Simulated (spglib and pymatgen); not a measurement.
PrVO3 in Pnma

```cif
data_O12Pr4V4
_chemical_formula_sum 'Pr4 V4 O12'
_space_group_name_H-M_alt 'Pnma'
_space_group_IT_number 62
_space_group_name_Hall '-P 2ac 2n'
_cell_length_a 5.49926
_cell_length_b 7.94592
_cell_length_c 5.48385
_cell_angle_alpha 90.000
_cell_angle_beta 90.000
_cell_angle_gamma 90.000
loop_
_space_group_symop_operation_xyz
  'x, y, z'
  '-x, -y, -z'
  '-x+1/2, -y, z+1/2'
  'x+1/2, y, -z+1/2'
  'x+1/2, -y+1/2, -z+1/2'
  '-x+1/2, y+1/2, z+1/2'
  '-x, y+1/2, -z'
  'x, -y+1/2, z'
loop_
_atom_site_label
_atom_site_type_symbol
_atom_site_symmetry_multiplicity
_atom_site_Wyckoff_symbol
_atom_site_fract_x
_atom_site_fract_y
_atom_site_fract_z
_atom_site_occupancy
Pr1 Pr 4 c 0.45949 0.25000 0.00666 1
V1 V 4 a 0.00000 0.00000 0.00000 1
O1 O 8 d 0.21221 0.04392 0.28781 1
O2 O 4 c 0.01999 0.25000 0.91866 1
```

Task: Decompose the zone-centre vibrations into irreducible representations and say which are IR or Raman active.

Result: Point group mmm, 20 atoms in the primitive cell, 60 modes. Γ = 7Ag + 5B1g + 7B2g + 5B3g + 8Au + 10B1u + 8B2u + 10B3u. Acoustic: B1u + B2u + B3u. IR active: 9B1u + 7B2u + 9B3u. Raman active: 7Ag + 5B1g + 7B2g + 5B3g. Silent: 8Au. (Labels as in phonopy's character tables, standard setting.)

Coordinates from mp-1209329 of the Materials Project (computed, not measured). By spglib and pymatgen, symprec 0.01 Å.
